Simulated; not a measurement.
# The perfect armchair germanene nanoribbon (N = 5, F edges), part 3 of 4

What gap, if any, does the armchair germanene nanoribbon (N = 5, F edges) have, and how does it change with the functional and under strain?

DFT PBE, plane waves, PAW; relaxation of a wire's period (the session's first sound run).

So far, band gap (eV): step 3 (bands of the perfect wire, PBE) 0.0871; step 4 (another level of theory, level LDA, cutoff 420 eV, LDA PBE) 0.0843; step 5 (another level of theory, level PBEsol, cutoff 420 eV, PBEsol PBE) 0.0861; step 6 (another level of theory, level r2SCAN, cutoff 500 eV, r2SCAN PBE) 0.0996.

### 8. Two-component spinors

This step: DFT PBE, plane waves, fully relativistic PAW; bands of a perfect wire with spin-orbit coupling.

Spin-orbit coupling mixes the spins and splits bands that cross or touch without it, so it can open or close channels. Fully relativistic datasets take the place of the scalar ones. Against the first PBE run of this kind, the mesh along the wire has 8 points against 12.

Contents of input.yaml:

```yaml
crystal:
  lattice:
    - [18.241, 0.0, 0.0]
    - [0.0, 7.67, 0.0]
    - [0.0, 0.0, 7.0910201151]
  atoms:
    - { symbol: Ge, position: [0.28586909, 0.577996509, 0.012538254] }
    - { symbol: Ge, position: [0.500000267, 0.539330279, 0.999327916] }
    - { symbol: Ge, position: [0.714131444, 0.577996509, 0.012538254] }
    - { symbol: Ge, position: [0.28586909, 0.422003491, 0.320795079] }
    - { symbol: Ge, position: [0.500000267, 0.460669721, 0.334005417] }
    - { symbol: Ge, position: [0.714131444, 0.422003491, 0.320795079] }
    - { symbol: F, position: [0.203497552, 0.445148757, 0.450122015] }
    - { symbol: F, position: [0.796502982, 0.445148757, 0.450122015] }
    - { symbol: Ge, position: [0.389506106, 0.546032583, 0.501942234] }
    - { symbol: Ge, position: [0.610494428, 0.546032583, 0.501942234] }
    - { symbol: Ge, position: [0.389506106, 0.453967417, 0.831391099] }
    - { symbol: Ge, position: [0.610494428, 0.453967417, 0.831391099] }
    - { symbol: F, position: [0.203497552, 0.554851243, 0.883211318] }
    - { symbol: F, position: [0.796502982, 0.554851243, 0.883211318] }
kpoints:
  mp_grid: { grid: [1, 1, 8] }
  band_path: { path: ["Γ", Z], npoints: 50 }
scf:
  occupations: { method: fermi_dirac, width: 0.05 }
hamiltonian:
  xc: pbe
  pseudopotentials: { kind: paw_fr }
magnetization:
  noncollinear: true
  spin_orbit: true
```

Command:

```sh
$ dft run input.yaml --threads 8 --pin off --max-ram 16384MiB --backend cpu --events-out ev --progress --plain --runs-dir out
```

Numbers of over 12 decimals in the logs are rounded to 6 here.

Log:

```text
[...]
non-collinear run that drives no moment, with spin-orbit: no starting moment large enough to seed its density (crystal.atoms[].spin), no starting occupations that ask for one, no magnetisation constraint and no magnetic field, so the semilocal B_xc is pinned to zero
Crystal: 14 atoms, lattice volume = 992.094 Å³
Basis set: ecut = 420 eV, 19407 PW (Γ)
Bands: 202, of which v1, the nominal top of the filled ones, is band 168 counted from 1 (167 counted from 0)
Symmetry: 4 space group operations + 4 with time reversal
[...]
k-points: 5 of 8
Projection manifold: j_resolved (fully-relativistic pseudo-atomic orbitals)
[...]
SCF iter   1: F=—  HF=-46183.069976 eV  |F-HF|=—  |Δ(HF+E_count)|=         —  Δρ=3.64e-2  dr2=1.40e1  dr2_m=0.00e0 (ungated)  ethr=3.10e-3  |M|=0.00e0 ∫|m|=0.00e0 μB  |m|>n=0.0e0 m-floor=0.0e0 τ_xc=0.0e0  β_m=1.00  ⟨swp⟩=6.6  Hψ=2264  notcnv=0  defer=44
[...]
spin=Noncollinear: LDOS preconditioning applied to the charge; magnetization (m_x, m_y, m_z) channels mix plain (no charge-response kernel on spin).
SCF iter   2: F=—  HF=-46190.635741 eV  |F-HF|=—  |Δ(HF+E_count)|=    7.57e0  Δρ=9.42e-2  dr2=8.82e1  dr2_m=0.00e0 (ungated)  ethr=3.10e-3  |M|=0.00e0 ∫|m|=0.00e0 μB  |m|>n=0.0e0 m-floor=0.0e0 τ_xc=0.0e0  β_m=0.47  ⟨swp⟩=4.0  Hψ=950  notcnv=0  defer=104  recentre
[...]
SCF iter  10: F=-46179.036334 eV  HF=-46179.036334 eV  |F-HF|=4.38e-8  |Δ(HF+E_count)|=   9.23e-7  Δρ=2.82e-6  dr2=8.77e-8  dr2_m=0.00e0 (ungated)  ethr=5.95e-11  |M|=0.00e0 ∫|m|=0.00e0 μB  |m|>n=0.0e0 m-floor=0.0e0 τ_xc=0.0e0  ⟨swp⟩=13.6  Hψ=2319  notcnv=0
SCF 1 converged in 10 iterations: F = -46179.036334 eV  dr2 = 8.77e-8
[...]
SCF converged after 10 iterations
Magnetization: |M| = 0.0000 μB,  M = (+0.0000, +0.0000, +0.0000) μB
Absolute magnetization: 0.0000 μB (∫|m|)
  site 0: m = (+0.0000, +0.0000, +0.0000) μB, |m| = 0.0000 μB  (R = 0.73 Å)
  site 1: m = (+0.0000, +0.0000, +0.0000) μB, |m| = 0.0000 μB  (R = 1.00 Å)
  site 2: m = (+0.0000, +0.0000, +0.0000) μB, |m| = 0.0000 μB  (R = 0.73 Å)
  site 3: m = (+0.0000, +0.0000, +0.0000) μB, |m| = 0.0000 μB  (R = 0.73 Å)
  site 4: m = (+0.0000, +0.0000, +0.0000) μB, |m| = 0.0000 μB  (R = 1.00 Å)
  site 5: m = (+0.0000, +0.0000, +0.0000) μB, |m| = 0.0000 μB  (R = 0.73 Å)
  site 6: m = (+0.0000, +0.0000, +0.0000) μB, |m| = 0.0000 μB  (R = 0.73 Å)
  site 7: m = (+0.0000, +0.0000, +0.0000) μB, |m| = 0.0000 μB  (R = 0.73 Å)
  site 8: m = (+0.0000, +0.0000, +0.0000) μB, |m| = 0.0000 μB  (R = 1.00 Å)
  site 9: m = (+0.0000, +0.0000, +0.0000) μB, |m| = 0.0000 μB  (R = 1.00 Å)
  site 10: m = (+0.0000, +0.0000, +0.0000) μB, |m| = 0.0000 μB  (R = 1.00 Å)
  site 11: m = (+0.0000, +0.0000, +0.0000) μB, |m| = 0.0000 μB  (R = 1.00 Å)
  site 12: m = (+0.0000, +0.0000, +0.0000) μB, |m| = 0.0000 μB  (R = 0.73 Å)
  site 13: m = (+0.0000, +0.0000, +0.0000) μB, |m| = 0.0000 μB  (R = 0.73 Å)
Free energy (F): -46179.036334 eV
[...]
Internal energy: -46179.020890 eV  (E = F + TS)
E sigma→0 (E₀):  -46179.028612 eV
Entropy (-TS):   -0.015444 eV (-1.103 meV/atom)
Fermi energy:    -1.844722 eV
[...]
--- Band table (eV; the first three rows and the last of 5) ---
  k-point 0: bands = [... 164 lower, -2.5781, -2.5781, -1.8877, -1.8877, -1.8017, -1.8017, -1.3313, -1.3313, ... 30 higher]
  k-point 1: bands = [... 164 lower, -2.6436, -2.6436, -2.2237, -2.2237, -1.4677, -1.4677, -1.1359, -1.1359, ... 30 higher]
  k-point 2: bands = [... 164 lower, -2.6909, -2.6909, -2.5765, -2.5765, -1.1189, -1.1189, -0.8935, -0.8935, ... 30 higher]
  k-point 4: bands = [... 164 lower, -3.0185, -3.0185, -2.8999, -2.8999, -0.9287, -0.9287, -0.5973, -0.5973, ... 30 higher]
```

The job ended after 3.5 min (8 threads of Intel Xeon 6975P-C (Granite Rapids), shared host; peak memory 14 GiB).

This step gave:

```
energy at zero smearing : -46179.0286 eV
band gap                : 0.08599 eV
```

Electronic bands along the path, in eV, zero at the Fermi level; v1 is the highest filled band, c1 the lowest empty one:

| point | v4 | v3 | v2 | v1 | c1 | c2 | c3 | c4 |
| --- | --- | --- | --- | --- | --- | --- | --- | --- |
| Γ | -0.73 | -0.73 | -0.04 | -0.04 | 0.04 | 0.04 | 0.51 | 0.51 |
| halfway | -0.85 | -0.85 | -0.73 | -0.73 | 0.73 | 0.73 | 0.95 | 0.95 |
| Z | -1.17 | -1.17 | -1.06 | -1.06 | 0.92 | 0.92 | 1.25 | 1.25 |

The gap is 0.0860 eV, against 0.0871 eV under PBE at the relaxed period, with no moment.

### 9. Strain along the wire, period over the relaxed period 1.1

This step: DFT PBE, plane waves, PAW; relaxation at a fixed period.

The period is set to 1.1 times the relaxed one and the atoms relax within it: strain changes bond lengths and angles, which shifts the bands against each other. Against the first PBE run of this kind, the mesh along the wire has 8 points against 12.

The cell differs from the one that the last finished run ended in (c 7.091 → 7.800 Å).

input.yaml: that of step 8 with these lines changed.

```diff
@@ -4,3 +4,3 @@
     - [0.0, 7.67, 0.0]
-    - [0.0, 0.0, 7.0910201151]
+    - [0.0, 0.0, 7.8001221266]
   atoms:
@@ -27,5 +27,6 @@
   xc: pbe
-  pseudopotentials: { kind: paw_fr }
-magnetization:
-  noncollinear: true
-  spin_orbit: true
+relax:
+  max_steps: 40
+  f_tol: 0.02
+output:
+  stress: true
```

Log:

```text
Warning: output.stress: scf.convergence.dr2_threshold = 1e-7 eV (the SCF's general default) is looser than the 1.4e-9 eV advised for a printed stress (1e-10 eV for each atom of the cell: 14). What an SCF threshold leaves in a stress goes as its square root, and in the free energy as the threshold itself, and one threshold admits the most on a small cell: [figures from the program's tests cut] Every solve of this run  [...]
[...]
Crystal: 14 atoms, lattice volume = 1091.303 Å³
Basis set: ecut = 420 eV, 21279 PW (Γ), exchange–correlation on 250×108×108 points (8 copies of the dense FFT grid, shifted against one another)
Bands: 101, of which v1, the nominal top of the filled ones, is band 84 counted from 1 (83 counted from 0)
Symmetry: 4 space group operations
[...]
k-points: 5 of 8
[...]
SCF iter   1: F=—  HF=-46177.202586 eV  |F-HF|=—  |Δ(HF+E_count)|=         —  Δρ=1.94e-3  dr2=1.48e-1  ethr=1.77e-3  ⟨swp⟩=6.0  Hψ=1879  notcnv=0  defer=6
[...]
SCF iter   6: F=-46177.186760 eV  HF=-46177.186760 eV  |F-HF|=1.84e-8  |Δ(HF+E_count)|=   1.17e-5  Δρ=2.16e-5  dr2=5.25e-6  ethr=5.95e-9  ⟨swp⟩=4.4  Hψ=1528  notcnv=0
SCF 1 converged in 6 iterations: F = -46177.186760 eV  dr2 = 5.25e-6
[...]
relax step   1: F+E_penalty+E_count = -46177.18675982 eV  Δ(F+E_penalty+E_count) = +0.000e0 eV  max|allowed force component| = 7.014e-1 eV/Å  Δτ_max = 0.0000 Å  (6 SCF iters, dr2 threshold 1.00e-5 eV, accepted)
[...]
SCF iter   6: F=-46177.436247 eV  HF=-46177.436246 eV  |F-HF|=7.82e-7  |Δ(HF+E_count)|=   2.01e-5  Δρ=3.45e-5  dr2=1.10e-5  ethr=1.83e-8  ⟨swp⟩=3.0  Hψ=1843  notcnv=0
SCF 2 converged in 6 iterations: F = -46177.436247 eV  dr2 = 1.10e-5
[...]
relax step   2: F+E_penalty+E_count = -46177.43624669 eV  Δ(F+E_penalty+E_count) = -2.495e-1 eV  max|allowed force component| = 5.978e-1 eV/Å  Δτ_max = 0.1948 Å  (6 SCF iters, dr2 threshold 3.07e-5 eV, accepted)
SCF iter   1: F=—  HF=-46177.569692 eV  |F-HF|=—  |Δ(HF+E_count)|=         —  Δρ=9.14e-3  dr2=3.41e-1  ethr=1.96e-3  ⟨swp⟩=4.0  Hψ=1132  notcnv=0  defer=13
[...]
SCF iter   6: F=-46177.499431 eV  HF=-46177.499431 eV  |F-HF|=5.83e-7  |Δ(HF+E_count)|=   1.11e-5  Δρ=2.77e-5  dr2=7.39e-6  ethr=1.33e-8  ⟨swp⟩=3.0  Hψ=1806  notcnv=0
SCF 3 converged in 6 iterations: F = -46177.499431 eV  dr2 = 7.39e-6
relax step   3: F+E_penalty+E_count = -46177.49943065 eV  Δ(F+E_penalty+E_count) = -6.318e-2 eV  max|allowed force component| = 5.012e-1 eV/Å  Δτ_max = 0.1934 Å  (6 SCF iters, dr2 threshold 2.23e-5 eV, accepted)
[...]
relax step   4: F+E_penalty+E_count = -46177.51127228 eV  Δ(F+E_penalty+E_count) = -1.184e-2 eV  max|allowed force component| = 4.820e-1 eV/Å  Δτ_max = 0.0417 Å  (5 SCF iters, dr2 threshold 1.00e-4 eV, accepted)
[...]
relax step   5: F+E_penalty+E_count = -46177.54007859 eV  Δ(F+E_penalty+E_count) = -2.881e-2 eV  max|allowed force component| = 1.047e-1 eV/Å  Δτ_max = 0.0755 Å  (5 SCF iters, dr2 threshold 1.00e-4 eV, accepted)
[...]
relax step   6: F+E_penalty+E_count = -46177.54145399 eV  Δ(F+E_penalty+E_count) = -1.375e-3 eV  max|allowed force component| = 9.110e-3 eV/Å  Δτ_max = 0.0180 Å  (5 SCF iters, dr2 threshold 6.85e-7 eV, accepted)
[...]
relax step   7: F+E_penalty+E_count = -46177.54145432 eV  Δ(F+E_penalty+E_count) = -3.344e-7 eV  max|allowed force component| = 9.186e-3 eV/Å  Δτ_max = 0.0000 Å  (3 SCF iters, accepted)
SCF iter   1: F=—  HF=-46177.541883 eV  |F-HF|=—  |Δ(HF+E_count)|=         —  Δρ=4.23e-4  dr2=6.69e-4  ethr=4.97e-6  ⟨swp⟩=2.0  Hψ=840  notcnv=0  defer=40
[...]
SCF iter   6: F=-46177.541648 eV  HF=-46177.541648 eV  |F-HF|=2.72e-9  |Δ(HF+E_count)|=   4.34e-9  Δρ=1.03e-6  dr2=9.57e-9  ethr=5.95e-11  ⟨swp⟩=4.0  Hψ=1492  notcnv=0
SCF 8 converged in 6 iterations: F = -46177.541648 eV  dr2 = 9.57e-9
relax step   8: F+E_penalty+E_count = -46177.54164767 eV  Δ(F+E_penalty+E_count) = -1.933e-4 eV  max|allowed force component| = 4.742e-3 eV/Å  Δτ_max = 0.0094 Å  (6 SCF iters, accepted)
[...]
the band table was solved once a step of the walk had ended and its energy, with any forces and stress, was formed, with the checks that follow a solve (2477 applications of the Hamiltonian). They found nothing against the state; the energy, forces and stress were not computed again (output.eigenvalues in the input reference)
[...]
SCF converged after 6 iterations
Free energy (F): -46177.541648 eV
[...]
Internal energy: -46177.528418 eV  (E = F + TS)
E sigma→0 (E₀):  -46177.535033 eV
Entropy (-TS):   -0.013229 eV (-0.945 meV/atom)
Fermi energy:    -2.136879 eV
[...]
--- Forces (eV/Å), atoms counted from 1 ---
  atom   1  Ge     0.00273782    -0.00075064    -0.00033957
  atom   2  Ge     0.00000000     0.00290811    -0.00041169
  atom   3  Ge    -0.00273782    -0.00075064    -0.00033957
  atom   4  Ge     0.00273782     0.00075064     0.00033957
  atom   5  Ge     0.00000000    -0.00290811     0.00041169
  atom   6  Ge    -0.00273782     0.00075064     0.00033957
  atom   7  F     -0.00474211     0.00201831     0.00114301
  atom   8  F      0.00474211     0.00201831     0.00114301
  atom   9  Ge     0.00255432     0.00099485     0.00137676
  atom  10  Ge    -0.00255432     0.00099485     0.00137676
  atom  11  Ge     0.00255432    -0.00099485    -0.00137676
  atom  12  Ge    -0.00255432    -0.00099485    -0.00137676
  atom  13  F     -0.00474211    -0.00201831    -0.00114301
  atom  14  F      0.00474211    -0.00201831    -0.00114301
  max |Σ_I F_I| component: 8.67e-19 eV/Å
--- Stress (GPa, compression-positive) ---
        0.007884       0.000000       0.000000
        0.000000       0.234718       0.001683
        0.000000       0.001683      -1.500489
  P = ⅓ Tr σ = -0.4193 GPa (-4.193 kbar)
--- Band table (eV; the first three rows and the last of 5) ---
  k-point 0: bands = [... 80 lower, -3.2106, -3.0786, -2.8998, -2.2040, -2.0694, -1.7943, -1.7591, -1.0875, ... 13 higher]
  k-point 1: bands = [... 80 lower, -3.2221, -3.1434, -2.8443, -2.4886, -1.7738, -1.6316, -1.4891, -1.0956, ... 13 higher]
  k-point 2: bands = [... 80 lower, -3.4828, -3.1309, -2.8782, -2.7928, -1.4330, -1.2854, -1.1556, -0.9385, ... 13 higher]
  k-point 4: bands = [... 80 lower, -3.5114, -3.2920, -3.1685, -3.0870, -1.1678, -0.9415, -0.9114, -0.7010, ... 13 higher]
--- Relaxed structure (8 steps of the walk, 8 accepted, 0 SCFs on fresh bases) ---
  F+E_penalty+E_count = -46177.54164767 eV   max|allowed force component| = 4.742e-3 eV/Å
  atoms:
    - { symbol: Ge, position: [0.296751, 0.567281, 0.015413] }
    - { symbol: Ge, position: [0.500000267, 0.538710, 1.003404] }
    - { symbol: Ge, position: [0.703250, 0.567281, 0.015413] }
    - { symbol: Ge, position: [0.296751, 0.432719, 0.317920] }
    - { symbol: Ge, position: [0.500000267, 0.461290, 0.329929] }
    - { symbol: Ge, position: [0.703250, 0.432719, 0.317920] }
    - { symbol: F, position: [0.208119, 0.468513, 0.404114] }
    - { symbol: F, position: [0.791881, 0.468513, 0.404114] }
    - { symbol: Ge, position: [0.394238, 0.549502, 0.509590] }
    - { symbol: Ge, position: [0.605763, 0.549502, 0.509590] }
    - { symbol: Ge, position: [0.394238, 0.450498, 0.823744] }
    - { symbol: Ge, position: [0.605763, 0.450498, 0.823744] }
    - { symbol: F, position: [0.208119, 0.531487, 0.929220] }
    - { symbol: F, position: [0.791881, 0.531487, 0.929220] }
```

It took 24 s on 8 threads; peak memory 5.6 GiB; 3 min of CPU time.

Step by step:

```csv
step,energy less that of the first step (eV),largest force component (eV/Å)
1,0.0000,0.7014
2,-0.2495,0.5978
3,-0.3127,0.5012
4,-0.3245,0.4820
5,-0.3533,0.1047
6,-0.3547,0.0091
7,-0.3547,0.0092
8,-0.3549,0.0047
```

The run keeps the 4 symmetry operations that it works with, so distortions that break them were not tested.

The atoms that moved most (Å):

| atom | dx | dy | dz | length |
| --- | --- | --- | --- | --- |
| F8 | -0.084 | 0.179 | -0.359 | 0.410 |
| F7 | 0.084 | 0.179 | -0.359 | 0.410 |
| F14 | -0.084 | -0.179 | 0.359 | 0.410 |
| F13 | 0.084 | -0.179 | 0.359 | 0.410 |
| Ge3 | -0.198 | -0.082 | 0.022 | 0.216 |
| Ge6 | -0.198 | 0.082 | -0.022 | 0.216 |
| Ge1 | 0.198 | -0.082 | 0.022 | 0.216 |
| Ge4 | 0.198 | 0.082 | -0.022 | 0.216 |

Final coordinates:

```xyz
14
Lattice="18.2410 0.0000 0.0000 0.0000 7.6700 0.0000 0.0000 0.0000 7.8001" Properties=species:S:1:pos:R:3
Ge    5.4130    4.3510    0.1202
Ge    9.1205    4.1319    7.8267
Ge   12.8280    4.3510    0.1202
Ge    5.4130    3.3190    2.4798
Ge    9.1205    3.5381    2.5735
Ge   12.8280    3.3190    2.4798
F     3.7963    3.5935    3.1521
F    14.4447    3.5935    3.1521
Ge    7.1913    4.2147    3.9749
Ge   11.0497    4.2147    3.9749
Ge    7.1913    3.4553    6.4253
Ge   11.0497    3.4553    6.4253
F     3.7963    4.0765    7.2480
F    14.4447    4.0765    7.2480
```

This step gave:

```
energy at zero smearing : -46177.5350 eV
band gap                : 0.1346 eV
```

Electronic bands along the path, in eV, zero at the Fermi level:

```csv
point,band 81,band 82,band 83,band 84,band 85,band 86,band 87,band 88
Γ,-1.07,-0.94,-0.76,-0.07,0.07,0.34,0.38,1.05
halfway,-1.35,-0.99,-0.74,-0.66,0.70,0.85,0.98,1.20
Z,-1.37,-1.16,-1.03,-0.95,0.97,1.20,1.23,1.44
```

The gap is 0.135 eV, against 0.0871 eV under PBE at the relaxed period.

### 10. At a strained period, period over the relaxed period 1.06

The period is set to 1.06 times the relaxed one and the atoms relax within it: strain changes bond lengths and angles, which shifts the bands against each other. Against the first PBE run of this kind, the mesh along the wire has 8 points against 12.

The cell differs from the one that the last finished run ended in (c 7.800 → 7.516 Å).

input.yaml: that of step 9 with these lines changed.

```diff
@@ -4,3 +4,3 @@
     - [0.0, 7.67, 0.0]
-    - [0.0, 0.0, 7.8001221266]
+    - [0.0, 0.0, 7.516481322]
   atoms:
```

Log:

```text
[...]
Crystal: 14 atoms, lattice volume = 1051.619 Å³
Basis set: ecut = 420 eV, 20529 PW (Γ), exchange–correlation on 250×108×108 points (8 copies of the dense FFT grid, shifted against one another)
Bands: 101, of which v1, the nominal top of the filled ones, is band 84 counted from 1 (83 counted from 0)
Symmetry: 4 space group operations
[...]
- { symbol: F, position: [0.206090, 0.466726, 0.421753] }
    - { symbol: F, position: [0.793911, 0.466726, 0.421753] }
    - { symbol: Ge, position: [0.392934, 0.548827, 0.507403] }
    - { symbol: Ge, position: [0.607067, 0.548827, 0.507403] }
    - { symbol: Ge, position: [0.392934, 0.451173, 0.825930] }
    - { symbol: Ge, position: [0.607067, 0.451173, 0.825930] }
    - { symbol: F, position: [0.206090, 0.533274, 0.911581] }
    - { symbol: F, position: [0.793911, 0.533274, 0.911581] }
[key lines of the parts left out:]
SCF converged after 6 iterations
Free energy (F): -46177.847842 eV
Fermi energy:    -2.022713 eV
P = ⅓ Tr σ = -0.2354 GPa (-2.354 kbar)
```

Wall time 25 s (8 threads); peak memory 5.4 GiB; 3.2 min of CPU time.

Step by step:

```csv
step,energy less that of the first step (eV),largest force component (eV/Å)
1,0.0000,0.4470
2,-0.1098,0.5035
3,-0.0575,0.5414
4,-0.1465,0.1000
5,-0.1401,0.0918
6,-0.1494,0.1191
7,-0.1534,0.0484
8,-0.1545,0.0131
```

Relaxation steps 3, 5 were tried and not accepted.

The run keeps the 4 symmetry operations that it works with, so distortions that break them were not tested.

The atoms that moved most (Å):

| atom | dx | dy | dz | length |
| --- | --- | --- | --- | --- |
| F7 | 0.047 | 0.165 | -0.213 | 0.274 |
| F13 | 0.047 | -0.165 | 0.213 | 0.274 |
| F8 | -0.047 | 0.165 | -0.213 | 0.274 |
| F14 | -0.047 | -0.165 | 0.213 | 0.274 |
| Ge3 | -0.119 | -0.071 | 0.004 | 0.139 |
| Ge6 | -0.119 | 0.071 | -0.004 | 0.139 |
| Ge1 | 0.119 | -0.071 | 0.004 | 0.139 |
| Ge4 | 0.119 | 0.071 | -0.004 | 0.139 |

Final coordinates:

```cif
data_structure
_symmetry_space_group_name_H-M 'P 1'
_symmetry_Int_Tables_number 1
_cell_length_a 18.2410
_cell_length_b 7.6700
_cell_length_c 7.5165
_cell_angle_alpha 90.000
_cell_angle_beta 90.000
_cell_angle_gamma 90.000
_cell_volume 1051.62
loop_
_atom_site_label
_atom_site_type_symbol
_atom_site_fract_x
_atom_site_fract_y
_atom_site_fract_z
_atom_site_occupancy
Ge1 Ge 0.29241 0.56877 0.01309 1
Ge2 Ge 0.50000 0.53970 0.00274 1
Ge3 Ge 0.70759 0.56877 0.01309 1
Ge4 Ge 0.29241 0.43123 0.32024 1
Ge5 Ge 0.50000 0.46030 0.33060 1
Ge6 Ge 0.70759 0.43123 0.32024 1
F7 F 0.20609 0.46673 0.42175 1
F8 F 0.79391 0.46673 0.42175 1
Ge9 Ge 0.39293 0.54883 0.50740 1
Ge10 Ge 0.60707 0.54883 0.50740 1
Ge11 Ge 0.39293 0.45117 0.82593 1
Ge12 Ge 0.60707 0.45117 0.82593 1
F13 F 0.20609 0.53327 0.91158 1
F14 F 0.79391 0.53327 0.91158 1
```

This step gave:

* energy at zero smearing: -46177.8396 eV
* band gap: 0.06182 eV

The gap is 0.0618 eV, against 0.0871 eV under PBE at the relaxed period.

(Continued in part 4 of 4.)

[Logs are printed without paths, hosts, clocks, repeated set-up lines and the standing remarks that a program may print on its own settings, such as how far it seeks lower states.]

[Hosts, paths, dates, database ids (printed as entryN), source tags and the programs' standing remarks are cut or masked in the printed files.]
